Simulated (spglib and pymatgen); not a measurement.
Simulated powder pattern, Cu Kα1, λ = 1.54056 Å (kinematic, ideal powder, no thermal factors, no anomalous dispersion; the 14 strongest lines at most, above 1 %, up to 2θ = 90°):

```tsv
2θ (°)	I/Imax (%)
12.57	38
25.29	26
27.24	50
27.28	100
29.93	42
32.57	41
32.58	39
32.69	41
34.43	45
35.85	35
38.74	31
38.86	63
49.40	32
62.19	35
```

Which structure gives this pattern?
(A) V2NiP2H8O14, I4/m (No. 87), a = b = 6.3339 Å, c = 13.4105 Å, α = β = γ = 90.00°
(B) Ba2V2FeHO9, P2₁/m (No. 11), a = 8.0209 Å, b = 6.2677 Å, c = 9.3207 Å, α = γ = 90.00°, β = 112.94°
(C) BaV2Ni3H2O10, C2/m (No. 12), a = 10.3476 Å, b = 5.9428 Å, c = 7.8383 Å, α = γ = 90.00°, β = 116.13°
(D) BaV2Cu3H2O10, C2/m (No. 12), a = 10.3199 Å, b = 5.9883 Å, c = 7.8458 Å, α = γ = 90.00°, β = 118.11°

C, BaV2Ni3H2O10, C2/m (No. 12), a = 10.3476 Å, b = 5.9428 Å, c = 7.8383 Å, α = γ = 90.00°, β = 116.13°

Other candidates: BaV2Cu3H2O10, DFT-relaxed, Materials Project mp-697492; Ba2V2FeHO9, DFT-relaxed, Materials Project mp-1192499; V2NiP2H8O14, DFT-relaxed, Materials Project mp-23983.

The structure is the DFT-relaxed one (GGA, GGA+U or r2SCAN) of Materials Project entry mp-1205427. Worked out with spglib and pymatgen to 0.01 Å.
